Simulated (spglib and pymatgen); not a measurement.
Ce3Ni13B2 in P6/mmm

```cif
data_B2Ce3Ni13
_chemical_formula_sum 'Ce3 Ni13 B2'
_space_group_name_H-M_alt 'P6/mmm'
_space_group_IT_number 191
_space_group_name_Hall '-P 6 2'
_cell_length_a 4.90264
_cell_length_b 4.90264
_cell_length_c 10.95178
_cell_angle_alpha 90.000
_cell_angle_beta 90.000
_cell_angle_gamma 120.000
loop_
_atom_site_label
_atom_site_type_symbol
_atom_site_symmetry_multiplicity
_atom_site_Wyckoff_symbol
_atom_site_fract_x
_atom_site_fract_y
_atom_site_fract_z
_atom_site_occupancy
Ce1 Ce 1 a 0.00000 0.00000 0.00000 1
Ce2 Ce 2 e 0.00000 0.00000 0.33277 1
Ni1 Ni 3 g 0.50000 0.50000 0.50000 1
Ni2 Ni 4 h 0.33333 0.66667 0.31850 1
Ni3 Ni 6 i 0.50000 0.50000 0.13430 1
B1 B 2 c 0.33333 0.66667 0.00000 1
```

Q: What layers does a cut along (100) meet, and what is the surface unit cell?

A: Surface mesh 4.903 Å × 10.952 Å, angle 90.0°, area 53.69 Å². The stacking repeats (up to a lateral shift) every 4.246 Å. Layers (atoms within 0.1 Å grouped), per mesh:

| layer | height (Å) | atoms | gap to next (Å) |
|---|---|---|---|
| 1 | 0.00 | Ni2 B | 0.71 |
| 2 | 0.71 | Ni6 | 0.71 |
| 3 | 1.42 | B Ni2 | 1.42 |
| 4 | 2.83 | Ni3 Ce3 | 1.42 |

Coordinates from mp-1106339 of the Materials Project (computed, not measured). Worked out with spglib and pymatgen to 0.01 Å.
